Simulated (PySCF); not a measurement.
Gas-phase reaction: 2 CH₃SiHCl₂ + ethylsilane = 2 SiH₂Cl + vinylsilane + 2 CH₃Cl

Energies from PySCF (xtb for GFN2), thermal terms from the rigid-rotor harmonic-oscillator model, ideal gas at 1 bar. † marks an energy on the PBE0/def2-TZVP geometry and frequencies; other levels use their own. Open shells (unrestricted): SiH₂Cl (multiplicity 2); the rest are closed-shell singlets. GFN2 has no spin-polarisation term. SiH₂Cl: computed as isolated molecules; such fragments, hydroxides, amides, oligomers or adducts are transient or little studied in the gas. The harmonic model lacks anharmonicity and excited electronic states, which grow with temperature; levels with a mode under 35 cm⁻¹ are left out. Internal rotation in CH₃SiHCl₂, ethylsilane, vinylsilane is treated as a harmonic vibration of one conformer, which makes the entropy rough.

```
level               ΔE electronic, kJ  ΔH°(298 K), kJ  ΔS°(298 K), J/K  ΔG°(800 K), kJ
------------------  -----------------  --------------  ---------------  --------------
GFN2-xTB                          700             666              314             419
HF/def2-TZVP†                     705             677              322             425
M06-2X/def2-TZVP†                 815             788              322             536
PBE/def2-SVP                      790             762              321             510
PBE/def2-TZVP†                    777             749              322             497
PBE0/def2-TZVP                    805             778              322             526
r2SCAN/def2-TZVP†                 811             783              322             531
LDA/def2-TZVP†                    876             848              322             596
ωB97X-V/def2-TZVP†                838             811              322             559
```
ΔH° is lowest at GFN2-xTB and highest at LDA/def2-TZVP†. No reference value is set beside these.
